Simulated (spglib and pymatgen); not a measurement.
Space group Cmcm (No. 63); a = 3.7418 Å, b = 10.4146 Å, c = 6.7429 Å, α = β = γ = 90.00°

| atom | site | symmetry | x | y | z |
|---|---|---|---|---|---|
| Ho | 4c | m2m | 0.0000 | 0.5484 | 0.2500 |
| Fe | 8f | m.. | 0.0000 | 0.1658 | 0.5623 |
| Si | 4c | m2m | 0.0000 | 0.2683 | 0.2500 |
| C | 4a | 2/m.. | 0.0000 | 0.0000 | 0.0000 |

Question: Do the factor-group analysis of the Γ-point phonons.

Answer: Point group mmm, 10 atoms in the primitive cell, 30 modes. Γ = 4Ag + 3B1g + B2g + 4B3g + 2Au + 6B1u + 6B2u + 4B3u. Acoustic: B1u + B2u + B3u. IR active: 5B1u + 5B2u + 3B3u. Raman active: 4Ag + 3B1g + B2g + 4B3g. Silent: 2Au. (Labels as in phonopy's character tables, standard setting.)

Structure: Materials Project mp-1207148, relaxed with DFT. Worked out with spglib and pymatgen to 0.01 Å.
